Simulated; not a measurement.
Time series of an NVE run of LiF (rock salt), cell Li32F32, with the crystal as the starting point [in the run: it stayed crystalline; density 2.61 g/cm³]. Computed with r2SCAN (plane waves, PAW). Free energies are counted from the first row's. On the run's last frame a denser k-mesh moved the forces by 0.003 eV/Å rms, the static pressure by -0.17 GPa and the free energy by -3 meV/atom, which is about how far such values are converged.

| t (fs) | F − F0 (eV) | E_kin (eV) | P (GPa) | gap at the supercell's Γ (eV) |
|---|---|---|---|---|
| 0.0 | 0.000 | 2.902 | -0.12 | 9.62 |
| 225.0 | 0.770 | 2.134 | 0.36 | 9.44 |
| 450.0 | 0.633 | 2.271 | 0.35 | 9.60 |
| 675.0 | 0.073 | 2.829 | -0.08 | 9.61 |
| 900.0 | 0.415 | 2.489 | -0.14 | 9.56 |
| 1125.0 | 0.464 | 2.439 | 0.24 | 9.45 |
| 1350.0 | 0.691 | 2.212 | 0.47 | 9.58 |
| 1575.0 | 0.362 | 2.541 | 0.09 | 9.60 |
| 1800.0 | 0.523 | 2.381 | -0.24 | 9.50 |
| 2025.0 | 0.846 | 2.057 | 0.45 | 9.47 |
| 2250.0 | 0.243 | 2.659 | -0.33 | 9.59 |
| 2475.0 | 0.221 | 2.682 | -0.01 | 9.59 |
| 2700.0 | 0.295 | 2.606 | -0.18 | 9.61 |
| 2925.0 | 0.539 | 2.365 | 0.10 | 9.68 |
| 3150.0 | 0.590 | 2.312 | -0.03 | 9.53 |
| 3375.0 | 0.433 | 2.469 | 0.08 | 9.57 |
| 3600.0 | 0.489 | 2.413 | -0.01 | 9.57 |
| 3825.0 | 0.154 | 2.747 | -0.16 | 9.64 |
| 4050.0 | 0.311 | 2.590 | 0.06 | 9.64 |
| 4275.0 | 0.452 | 2.450 | 0.09 | 9.66 |
| 4500.0 | 0.447 | 2.454 | 0.05 | 9.59 |
| 4725.0 | 0.539 | 2.363 | 0.09 | 9.52 |
| 4950.0 | 0.187 | 2.712 | -0.18 | 9.42 |
| 5175.0 | 0.172 | 2.728 | -0.13 | 9.57 |
| 5400.0 | 0.358 | 2.542 | 0.12 | 9.62 |
| 5625.0 | 0.389 | 2.512 | 0.16 | 9.58 |
| 5850.0 | 0.288 | 2.612 | 0.07 | 9.47 |
| 6075.0 | 0.417 | 2.483 | -0.06 | 9.50 |
| 6300.0 | 0.396 | 2.504 | 0.02 | 9.63 |
| 6525.0 | 0.398 | 2.501 | -0.02 | 9.60 |
| 6750.0 | 0.305 | 2.595 | 0.08 | 9.49 |
| 6975.0 | 0.242 | 2.657 | -0.17 | 9.51 |
| 7200.0 | 0.308 | 2.591 | 0.00 | 9.50 |
| 7425.0 | 0.456 | 2.443 | 0.03 | 9.39 |

**Question.** Estimate the mean temperature and pressure of the run and judge its energy conservation.

**Answer.** With 3N − 3 = 189 degrees of freedom, T = 2⟨E_kin⟩/((3N − 3)k_B) = 305 K over all steps; mean pressure 0.04 ± 0.02 GPa; F + E_kin drifts by -0.01 meV/atom per ps, negligible against the kinetic energy of 39 meV/atom. The gap at the supercell's Γ point averages 9.54 eV.
